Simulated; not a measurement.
PBE against PBE0 for [AlH2(NMe3)]+, multiplicity 1. Each level is taken at its own relaxed geometries (where no basis is named, def2-TZVP; DFT functionals carry a dispersion term only where D3 is named).

The structure compared is the lowest at PBE0 among those that both levels reach and that pass the checks made (modes over 15 cm⁻¹, clear bonding, no singlet with degenerate open orbitals and, where defined, T1 under 0.022 for singlets or 0.03 for open shells and <S²> within 0.1 of the pure value). Its geometry at PBE0:

```xyz
16

Al    -1.9559    -0.0171     0.0495
H     -2.5102    -1.3610    -0.5237
H     -2.5018     1.2755     0.7373
C      0.5172    -0.7853    -1.1786
N      0.0006     0.0222    -0.0461
C      0.4185    -0.5955     1.2396
C      0.5249     1.4078    -0.1276
H      1.6084    -0.8181    -1.1369
H      0.2125    -0.3335    -2.1233
H      0.1223    -1.7994    -1.1212
H      0.0443    -0.0022     2.0777
H      1.5093    -0.6284     1.2991
H      0.0378    -1.6178     1.3037
H      1.6161     1.3896    -0.0784
H      0.2206     1.8627    -1.0708
H      0.1353     2.0007     0.6996
```
Charge +1, spin multiplicity 1.

```
quantity                                 PBE   PBE0  PBE − PBE0
-------------------------------------  -----  -----  ----------
mean Al–H bond (Å)                     1.573  1.563      +0.010
mean C–H bond (Å)                      1.099  1.092      +0.007
mean N–Al bond (Å)                     1.980  1.959      +0.021
mean N–C bond (Å)                      1.499  1.485      +0.014
highest mode (cm⁻¹)                     3086   3169         -83
harmonic zero-point energy (kcal/mol)  83.16  85.84       -2.68
```

The ab initio and DFT runs are restricted. Only some starts were tried; other isomers or loose complexes may lie lower. Modes are matched by rank, not by symmetry. 

PBE0 is itself an approximate functional, so these are differences between two approximations. Differences are taken before rounding.
Bonds are judged by distance (1.2 times the sum of covalent radii, 1.32 for bridging hydrogen, 1.5 where pieces are held stiffly; atoms across a flat four-ring of two O, N, S or halogen bridges, and doubly bridged s-block atoms, are not joined).
